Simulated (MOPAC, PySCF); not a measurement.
CH$_{3}$FGe, SMILES `[F][Ge][CH3]` (lower singlet), neutral singlet in the gas phase. This singlet lies 2.02 eV below the relaxed triplet at the level frozen-core CCSD(T)/cc-pVTZ // B3LYP-D3(BJ)/def2-TZVP (unnamed code).

Cartesian coordinates (Å):
SMILES: [CH3][Ge][F]
```xyz
6

C     -0.5880     0.0032     0.0550
Ge     1.1947    -0.4456     0.8391
F      2.1317     0.1534    -0.5508
H     -0.7033    -0.5302    -0.8933
H     -1.4149    -0.2545     0.7183
H     -0.6203     1.0737    -0.1683
```
Charge 0, spin multiplicity 1.

All levels are single points at this geometry (B3LYP-D3(BJ)/def2-TZVP); Pople sets use spherical d functions. Orbital energies aren't observables, and empty levels follow the basis.

M06-2X/6-31G* in PySCF gives HOMO (eV) = -7.77.

### Question
Estimate the HOMO (eV) from each of these levels: B3LYP-D3(BJ)/def2-TZVP in PySCF; PBE-D3(BJ)/def2-TZVP in PySCF; B3LYP/6-31G* in PySCF; B3LYP/LANL2DZ in PySCF; PBE/6-31G* in PySCF; SVWN5/6-31G* in PySCF; AM1 in MOPAC; PM3 in MOPAC.

### Answer

| level | HOMO (eV) |
|---|---|
| B3LYP-D3(BJ)/def2-TZVP in PySCF | -6.70 |
| PBE-D3(BJ)/def2-TZVP in PySCF | -5.74 |
| B3LYP/6-31G* in PySCF | -6.47 |
| B3LYP/LANL2DZ in PySCF | -6.59 |
| PBE/6-31G* in PySCF | -5.50 |
| SVWN5/6-31G* in PySCF | -5.62 |
| AM1 in MOPAC | -8.64 |
| PM3 in MOPAC | -9.20 |
